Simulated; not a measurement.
# λ, α²F and ρ(T) of ScAlB in the AlB2 type, part 2 of 4

Question: is the lattice of ScAlB in the AlB2 type stable, and if so, what are its coupling constant and resistivity?

DFT PBEsol, scalar-relativistic, plane waves, PAW; PAW set soft_1.

So far. Step 3 (Relaxation): The largest force is now zero by symmetry and the largest stress component 0.0049 GPa. Step 4 (Relaxing tightly for phonons): The largest force is now zero by symmetry and the largest stress component 0.0078 GPa, small enough for phonons. The relaxed cell has a = 3.647, c = 3.684 Å (conventional setting).

The structure was built from a prototype and need not be the compound's stable phase.

**5. Phonons: q 2×2×2, k 6×6×4**

Before any scattering is computed, the phonons show whether the structure is a minimum.

File input.yaml:

```yaml
crystal:
  lattice:
    - [3.64713687, 0.0, 0.0]
    - [-1.823568435, 3.1585131804, 0.0]
    - [0.0, 0.0, 3.6836063776]
  atoms:
    - { symbol: Sc, position: [0.0, 0.0, 0.0] }
    - { symbol: B, position: [0.3333333333, 0.6666666667, 0.5] }
    - { symbol: Al, position: [0.6666666667, 0.3333333333, 0.5] }
kpoints:
  mp_grid: { grid: [6, 6, 4] }
hamiltonian:
  xc: pbesol
  pseudopotentials: { kind: paw, paw: { folder: soft_1 }, xc_functional: pbe }
scf:
  occupations: { method: methfessel_paxton, width: 0.2 }
output:
  eigenvalues: true
phonons:
  method: dfpt
  qmesh: [2, 2, 2]
  temperatures: { t_max: 1000, t_step: 50 }
  qpath:
    path:
      - [[0.0, 0.0, 0.0], [0.5, 0.0, 0.0], [0.33333333, 0.33333333, 0.0], [0.0, 0.0, 0.0], [0.0, 0.0, 0.5], [0.5, 0.0, 0.5], [0.33333333, 0.33333333, 0.5], [0.0, 0.0, 0.5]]
      - [[0.5, 0.0, 0.5], [0.5, 0.0, 0.0]]
      - [[0.33333333, 0.33333333, 0.5], [0.33333333, 0.33333333, 0.0]]
    npoints: 10
```

Started as:

```bash
$ dft run input.yaml --threads 4 --pin off --max-ram 12288MiB --backend cpu --events-out ev --progress --plain --runs-dir out
```

Numbers of over 12 decimals in the logs are rounded to 6 here.

What it wrote:

```text
[...]
Crystal: 3 atoms, lattice volume = 42.433 Å³
Basis set: ecut = 420 eV, 841 PW (Γ), exchange–correlation on 50×50×50 points (8 copies of the dense FFT grid, shifted against one another)
Bands: 13, of which v1, the nominal top of the filled ones, is band 9 counted from 1 (8 counted from 0)
Symmetry: 12 space group operations
k-points: 21 of 144 (time reversal used)
[...]
SCF iter   1: F=—  HF=-2790.394615 eV  |F-HF|=—  |Δ(HF+E_count)|=         —  Δρ=5.74e-2  dr2=2.77e0  ethr=3.10e-3  ⟨swp⟩=5.0  Hψ=1363  notcnv=0
[...]
SCF iter   9: F=-2789.673221 eV  HF=-2789.673221 eV  |F-HF|=4.55e-13  |Δ(HF+E_count)|=  1.86e-11  S|Δr|=    0.00e0  Δρ=9.36e-8  dr2=2.39e-12  ethr=1.00e-12  ⟨swp⟩=4.0  Hψ=1148  notcnv=0
SCF 1 converged in 9 iterations: F = -2789.673221 eV  dr2 = 2.39e-12
[...]
phonons: the bands overlap, so this run is a metal and interpolates without the dipole-dipole term. If the crystal is really an insulator or semiconductor, its LO-TO splitting is missing
NSCF: frozen V_eff on 21 k-points
[...]
DFPT response loops at q = (0, 0, 0) (fractional): preconditioner auto → Kerker (q_TF=auto, 2.343 Å⁻¹) (partly filled bands, converged f_vac=0.000); β = 1.00, the filter's whole step (`scf.mixing.beta` (0.50) is not read by the response loops under this deck's `scf.mixing.preconditioner`; to damp them name `kerker` or `kerker_dos`, under which they read `scf.mixing.beta`, and type it under 1.00, their step now; both keys bind the ground state too); Broyden in place of MSR1
[...]
SCF converged after 9 iterations
Stability not checked: this state was not tested for a lower state beside it, because cold or Methfessel-Paxton smearing, or corrected tetrahedra, fill the levels in a way that the test cannot read (fill_not_monotonic; see scf.lower_state_search)
Free energy (F): -2789.673221 eV
[...]
Internal energy: -2789.669125 eV  (E = F + TS)
E sigma→0 (E₀):  -2789.672197 eV
Entropy (-TS):   -0.004096 eV (-1.365 meV/atom)
Fermi energy:    9.272154 eV
[...]
--- Band table (eV; the first three rows and the last of 21) ---
  k-point 0: bands = [... 5 lower, 8.6285, 8.6285, 9.0463, 9.2946, 12.3079, 12.3079, 12.8557, 12.8557]
  k-point 1: bands = [... 5 lower, 6.2714, 9.0134, 9.0134, 11.0960, 11.0960, 11.3879, 12.7474, 12.7474]
  k-point 2: bands = [... 5 lower, 4.5401, 9.4654, 9.4654, 11.0988, 11.0988, 11.3194, 11.3194, 12.5757]
  k-point 20: bands = [... 5 lower, 4.3917, 6.4039, 7.7906, 8.2107, 12.9952, 13.2139, 13.2788, 13.6405]
--- Phonons (Γ-DFPT): 6 representative perturbations + reference (Σ response iterations 18) ---
  ASR residual: 9.688e-5 → 0.000e0 eV/Å²; symmetrization residual: 8.287e-7 eV/Å²
  ASR residual per site (eV/Å²): 9.69e-5 3.13e-5 1.04e-5
  Γ frequencies (cm⁻¹): -112.25 0.00 0.00 0.00 299.64 299.64 345.12 652.62 652.62
--- Phonons (arbitrary-q DFPT): 4 irreducible q on the 2×2×2 mesh ---
  q = [0.0000, 0.0000, 0.0000] (star 1, of the zone-centre solve; hermiticity 1.04e-7, symmetrization 2.16e-13): -112.25 -0.00 -0.00 0.00 299.64 299.64 345.12 652.62 652.62
  q = [0.0000, 0.0000, -0.5000] (star 1, 6 solved perturbations in 180 linear systems a pass and spin channel, the states on 39 of 144 k-point pairs; hermiticity 2.49e-8, symmetrization 2.40e-10): 213.29 213.29 217.86 219.19 219.19 260.31 276.16 634.23 634.23
  q = [0.0000, -0.5000, 0.0000] (star 3, 9 solved perturbations on 39 of 144 k-point pairs; hermiticity 1.38e-7, symmetrization 4.45e-15): 127.31 172.76 186.45 220.81 304.07 308.64 405.66 612.18 637.33
[...]
sum rule: each row above includes the acoustic sum rule's correction from the zone centre's row sums; it moved no ω² by more than (0.89 cm⁻¹)²
  mesh force constants: q→R imaginary residual 1.70e-17; ASR residual 9.688e-5 → 0.000e0 eV/Å²; symmetrization residual 2.132e-14 eV/Å²
  interpolated dispersion: 93 rows × 9 modes
  density of states and harmonic sums: on the 20×20×18 q-mesh, interpolated from the force constants of a 2×2×2 supercell (no non-analytic term)
  largest difference from the sums on the solved wave vectors: F 6.45e-2 eV, S 1.06e-4 and C_V 4.11e-5 eV/K
  zero-point energy: 0.179341 eV/cell   skipped modes (ω ≤ 0): 21, of them read as no rigid motion or as one in doubt: 18 (2.319e-2 modes/cell left out, lowest -112.25 cm⁻¹)   left out of the sums: 2.62e-3 of the cell's modes: C_V's classical limit lies that fraction below 3 k_B per atom; for a crystal, a wire or a layer, F and S can be off by more, and a phonons.interpolated_qmesh denser along its periods is the remedy for the sampling
```

It took 15 s on 4 threads of AMD EPYC 7B13 (Zen 3), shared host; peak memory 0.53 GiB; 53 s of CPU time.

This step gave:

- share of imaginary modes in the plain interpolation between solved wavevectors: 0.0029
- highest frequency, solved or plainly interpolated: 652.6 cm⁻¹

Solved on the 2×2×2 mesh alone; all other wavevectors are interpolated. The phonon branches at the labelled points (cm⁻¹):

| point | branch 1 | branch 2 | branch 3 | branch 4 | branch 5 | branch 6 | branch 7 | branch 8 | branch 9 |
| --- | --- | --- | --- | --- | --- | --- | --- | --- | --- |
| Γ | -112 | 0 | 0 | 0 | 300 | 300 | 345 | 653 | 653 |
| halfway | 94 | 106 | 141 | 165 | 298 | 332 | 332 | 638 | 646 |
| M | 127 | 173 | 186 | 221 | 304 | 309 | 406 | 612 | 637 |
| halfway | 155 | 187 | 196 | 224 | 300 | 302 | 412 | 599 | 643 |
| K | 171 | 202 | 209 | 228 | 294 | 298 | 419 | 587 | 646 |
| halfway | 122 | 126 | 158 | 178 | 292 | 327 | 348 | 630 | 647 |
| Γ | -112 | 0 | 0 | 0 | 300 | 300 | 345 | 653 | 653 |
| halfway | 119 | 119 | 136 | 176 | 278 | 278 | 315 | 644 | 644 |
| A | 213 | 213 | 218 | 219 | 219 | 260 | 276 | 634 | 634 |
| halfway | 128 | 210 | 216 | 235 | 254 | 275 | 348 | 625 | 631 |
| L | 48 | 172 | 201 | 249 | 255 | 292 | 434 | 615 | 625 |
| halfway | 59 | 118 | 184 | 258 | 292 | 314 | 422 | 596 | 640 |
| H | 67 | 78 | 170 | 263 | 292 | 362 | 406 | 584 | 647 |
| halfway | 115 | 177 | 202 | 258 | 278 | 280 | 357 | 619 | 633 |
| A | 213 | 213 | 218 | 219 | 219 | 260 | 276 | 634 | 634 |
| jump to L | 48 | 172 | 201 | 249 | 255 | 292 | 434 | 615 | 625 |
| halfway | 129 | 158 | 188 | 234 | 289 | 291 | 421 | 619 | 626 |
| M | 127 | 173 | 186 | 221 | 304 | 309 | 406 | 612 | 637 |
| jump to H | 67 | 78 | 170 | 263 | 292 | 362 | 406 | 584 | 647 |
| halfway | 153 | 154 | 166 | 238 | 293 | 340 | 413 | 586 | 646 |
| K | 171 | 202 | 209 | 228 | 294 | 298 | 419 | 587 | 646 |

The phonon branches as a text plot (rows in cm⁻¹):

```
    637 |********************************************************
    605 |     ***** ****               *****  ***    ******
    573 |          *                        **             ******
    541 |
    509 |
    477 |
    445 |                                *           **
    414 |      *******                 ** *****        **********
    382 |     *       **              *        **
    350 |*** *           *****       *      ***            ***
    318 | ********    *****   **    *      *   * **       *   **
    286 |*****   ************** **** ************* ******* ******
    254 |                      ************************    ***
    222 |      *******          *******          ****  ****   ***
    191 |    ***********       *****  ******  **** ********    **
    159 |  **************     ***   *   **  **  * *  * **********
    127 |  ******      ***     *     *    *    * *       **  *
     95 | ***           ***   *       *    ******      *   **
     63 | **              ** *         ********      **    *
     31 |*                 **
     -1 |
    -33 |                *
    -64 |                    *
    -96 |**               ***
         Γ     M   K        Γ     A     L    H      A|L   M|H   K
```

Among the solved wavevectors the lowest mode, translations apart, is -112 cm⁻¹, imaginary.

**6. Lattice stability: q 3×3×2, k 9×9×6**

An imaginary mode on so few k-points may come from the sampling, so the phonons are repeated with another q and k mesh.

Changes to input.yaml since step 5:

```diff
@@ -10,3 +10,3 @@
 kpoints:
-  mp_grid: { grid: [6, 6, 4] }
+  mp_grid: { grid: [9, 9, 6] }
 hamiltonian:
@@ -20,3 +20,3 @@
   method: dfpt
-  qmesh: [2, 2, 2]
+  qmesh: [3, 3, 2]
   temperatures: { t_max: 1000, t_step: 50 }
```

What it wrote:

```text
[...]
Crystal: 3 atoms, lattice volume = 42.433 Å³
Basis set: ecut = 420 eV, 841 PW (Γ), exchange–correlation on 50×50×50 points (8 copies of the dense FFT grid, shifted against one another)
Bands: 13, of which v1, the nominal top of the filled ones, is band 9 counted from 1 (8 counted from 0)
Symmetry: 12 space group operations
k-points: 48 of 486 (time reversal used)
[...]
SCF iter   1: F=—  HF=-2790.412626 eV  |F-HF|=—  |Δ(HF+E_count)|=         —  Δρ=5.70e-2  dr2=2.72e0  ethr=3.10e-3  ⟨swp⟩=5.0  Hψ=3097  notcnv=0
[...]
SCF iter   9: F=-2789.700279 eV  HF=-2789.700279 eV  |F-HF|=1.82e-12  |Δ(HF+E_count)|=  1.00e-11  S|Δr|=    0.00e0  Δρ=7.27e-8  dr2=2.27e-12  ethr=1.00e-12  ⟨swp⟩=5.5  Hψ=2339  notcnv=0
SCF 1 converged in 9 iterations: F = -2789.700279 eV  dr2 = 2.27e-12
[...]
SCF converged after 9 iterations
[...]
Free energy (F): -2789.700279 eV
[...]
Internal energy: -2789.701019 eV  (E = F + TS)
E sigma→0 (E₀):  -2789.700464 eV
Entropy (-TS):   0.000740 eV (0.247 meV/atom)
Fermi energy:    9.478618 eV
[...]
--- Band table (eV; the first three rows and the last of 48) ---
  k-point 0: bands = [... 5 lower, 8.6290, 8.6290, 9.0403, 9.2978, 12.2952, 12.2952, 12.8531, 12.8531]
  k-point 1: bands = [... 5 lower, 7.2367, 8.8103, 8.8103, 10.7323, 11.4811, 11.4811, 13.0651, 13.0651]
  k-point 2: bands = [... 5 lower, 5.4200, 9.2389, 9.2389, 10.8658, 10.8658, 11.9527, 12.2379, 12.2379]
  k-point 47: bands = [... 5 lower, 4.3864, 6.3974, 7.8001, 8.2104, 12.9835, 13.2028, 13.2727, 13.6382]
[...]
ASR residual: 6.639e-5 → 0.000e0 eV/Å²; symmetrization residual: 1.277e-6 eV/Å²
  ASR residual per site (eV/Å²): 6.64e-5 2.15e-5 1.52e-5
  Γ frequencies (cm⁻¹): 0.00 0.00 0.00 176.40 298.15 298.15 356.17 650.11 650.11
--- Phonons (arbitrary-q DFPT): 6 irreducible q on the 3×3×2 mesh ---
[...]
interpolated dispersion: 93 rows × 9 modes
[...]
zero-point energy: 0.184564 eV/cell   skipped modes (ω ≤ 0): 3   left out of the sums: 4.20e-5 of the cell's modes: C_V's classical limit lies that fraction below 3 k_B per atom; for a crystal, a wire or a layer, F and S can be off by more, and a phonons.interpolated_qmesh denser along its periods is the remedy for the sampling
```

Wall time 58 s (4 threads); peak memory 0.64 GiB; 3.6 min of CPU time.

Numbers from this step:

* zero point energy: 0.1846 eV/cell
* share of imaginary modes in the plain interpolation between solved wavevectors: 0
* highest frequency, solved or plainly interpolated: 676 cm⁻¹
* Debye temperature (second moment): 702 K

Solved on the 3×3×2 mesh alone; all other wavevectors are interpolated. The phonon branches at the labelled points (cm⁻¹):

```
    point  branch 1  branch 2  branch 3  branch 4  branch 5  branch 6  branch 7  branch 8  branch 9
        Γ         0         0         0       176       298       298       356       650       650
  halfway       100       137       174       179       306       335       346       644       646
        M       122       173       207       224       301       307       416       632       644
  halfway       155       187       202       225       298       305       420       598       667
        K       179       197       202       227       294       304       429       576       676
  halfway       129       156       176       182       306       329       360       630       656
        Γ         0         0         0       176       298       298       356       650       650
  halfway       122       122       160       201       278       278       329       650       650
        A       206       216       216       221       221       260       283       649       649
  halfway       135       212       220       239       243       288       350       642       643
        L        74       182       214       252       263       307       439       636       642
  halfway        84       141       189       276       308       324       428       616       662
        H        90       118       175       291       311       375       410       605       671
  halfway       126       185       195       257       289       291       358       634       650
        A       206       216       216       221       221       260       283       649       649
jump to L        74       182       214       252       263       307       439       636       642
  halfway       140       164       194       238       292       301       429       634       643
        M       122       173       207       224       301       307       416       632       644
jump to H        90       118       175       291       311       375       410       605       671
  halfway       150       166       167       255       304       349       420       591       674
        K       179       197       202       227       294       304       429       576       676
```

The phonon branches as a text plot (rows in cm⁻¹):

```
    662 |**      ******************       *******   *      ******
    634 |  ******       **         ********    ***** ******
    606 |        *    **                   ****            ***
    577 |         ****                                        ***
    549 |
    521 |
    493 |
    465 |
    437 |          **                  *****         ****     ***
    408 |     *****  **                     ****         *****
    380 |    *         *              *     **  *          **
    352 |****           ******       *     *  *              **
    324 |  ****       ** *    **    *       *  ***         *   *
    296 |********************** *********************************
    268 |                      ** **   *****   ********      *
    239 |         **             * ******        *** ******   **
    211 |     *********        ***********       ******   *    **
    183 |***********************   *   **********  * ******** ***
    155 |  * *   **   ***      **   *     *    ****     *    ***
    127 |  ** ***       **    *      **    ****        * *****
     99 | ****          ***   *        *   ******     *    **
     70 | *              **  *          ***          *
     42 |**                ***
     14 |*                  *
         Γ     M   K        Γ     A     L    H      A|L   M|H   K
```

Lowest modes at the softest wavevector of the mesh. The modes at q = (0.333, 0.333, 0.500) (shares of kinetic energy by element, %):

| mode | frequency (cm⁻¹) | Sc % | B % | Al % |
| --- | --- | --- | --- | --- |
| 1 | 90.0 | 63 | 0 | 37 |
| 2 | 118.4 | 64 | 7 | 29 |
| 3 | 175.1 | 59 | 41 | 0 |
| 4 | 290.7 | 41 | 59 | 0 |
| 5 | 310.7 | 37 | 0 | 63 |
| 6 | 375.2 | 36 | 14 | 50 |

Displacements in mode 1 (90.0 cm⁻¹), the largest set to 1, in the home cell (x, y, z of the real part, then of the imaginary part):
```
Sc1 -0.62 -0.36  0.00 -0.36  0.62  0.00
B2   0.00  0.00  0.00  0.00  0.00  0.00
Al3  0.00  0.00 -1.00  0.00  0.00  0.00
```

Displacements in mode 6 (375.2 cm⁻¹), the largest set to 1, in the home cell (x, y, z of the real part, then of the imaginary part):
```
Sc1  0.00  0.00  0.93  0.00  0.00  0.00
B2   0.00  0.83  0.00  0.83  0.00  0.00
Al3 -0.87 -0.50  0.00  0.50 -0.87  0.00
```

Among the solved wavevectors the lowest mode, translations apart, is 90 cm⁻¹, so these are real on this k mesh.

(Part 2 of 4 ends here.)

[Logs are printed without paths, hosts, clocks, repeated set-up lines and the standing remarks that a program may print on its own settings, such as how far it seeks lower states.]

[Hosts, paths, dates, database ids (printed as entryN), source tags and the programs' standing remarks are cut or masked in the printed files.]
